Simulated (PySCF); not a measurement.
Gas-phase reaction: ethylsilane + (CH₃)₂Si + Si₂H₆ = 4 CH₃SiH₂

Method: PySCF energies plus ideal-gas RRHO corrections (1 bar). † marks an energy on the PBE0/def2-TZVP geometry and frequencies. MP2 and CCSD(T) freeze the core. Open shells (unrestricted): CH₃SiH₂ (multiplicity 2); the rest are closed-shell singlets. (CH₃)₂Si, CH₃SiH₂: computed as isolated molecules; such fragments, hydroxides, amides, oligomers or adducts are transient or little studied in the gas. MP2 isn't extrapolated to the basis-set limit. CCSD(T) isn't extrapolated to the basis-set limit.

ωB97M-V/def2-TZVP† gives ΔH°(298 K) = 403 kJ.

Question: What do BLYP/def2-TZVP†, CCSD(T)/def2-SVP†, MP2/def2-TZVPP† give?

Answer: BLYP/def2-TZVP†: 342 kJ; CCSD(T)/def2-SVP†: 366 kJ; MP2/def2-TZVPP†: 363 kJ. For scale, ΔH°(298 K) is 403 kJ at this level, 393 kJ at ωB97X-V/def2-TZVP†, and runs from 221 to 409 kJ over the 19 levels computed.
